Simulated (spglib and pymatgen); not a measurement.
Simulated powder pattern, Cu Kα, λ = 1.54184 Å (kinematic, ideal powder, no thermal factors, no anomalous dispersion; the 14 strongest lines at most, above 1 %, up to 2θ = 90°):

```
2θ (°)  I/Imax (%)
------  ----------
18.37           11
31.68           96
31.93          100
36.18           36
37.24           61
52.90           44
54.02           10
62.27           13
62.42           14
63.55           19
63.99           23
66.75           11
86.97          9.6
88.58          9.8
```

Problem. To which candidate does the pattern belong?
A. SrHg, Pm-3m (No. 221), a = b = c = 3.9630 Å, α = β = γ = 90.00°
B. HgS, F-43m (No. 216), a = b = c = 5.9393 Å, α = β = γ = 90.00°
C. SrHg3, Pnma (No. 62), a = 6.7906 Å, b = 9.9312 Å, c = 6.8670 Å, α = β = γ = 90.00°
D. SrCl2, Fm-3m (No. 225), a = b = c = 6.9995 Å, α = β = γ = 90.00°

Solution. C, SrHg3, Pnma (No. 62), a = 6.7906 Å, b = 9.9312 Å, c = 6.8670 Å, α = β = γ = 90.00°

Other candidates: SrCl2, DFT-relaxed, Materials Project mp-23209; SrHg, DFT-relaxed, Materials Project mp-542; HgS, DFT-relaxed, Materials Project mp-1123.

Coordinates from mp-1189701 of the Materials Project (computed, not measured). Analysis: spglib and pymatgen, 0.01 Å.
